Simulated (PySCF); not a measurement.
Calculation: PySCF with PBE-D3(BJ)/def2-TZVP // B3LYP-D3(BJ)/def2-TZVP. Gas-phase values, no solvent. One relaxed conformer stands for a flexible species; it need not be the lowest. 

Reference species (SMILES): `[SiH3][C]C` (lower triplet) (neutral, multiplicity 3).

- highest occupied spin orbital = -5.00 eV

Changed species: `C[C]S` (excited triplet; C–C–S–H torsion 93°) (X = mercapto, multiplicity 3; the reference has X = silyl, multiplicity 3).

### Question
Give the shifts of the highest occupied spin orbital.

### Answer
the highest occupied spin orbital rises by 0.34 eV, to -4.66 eV.
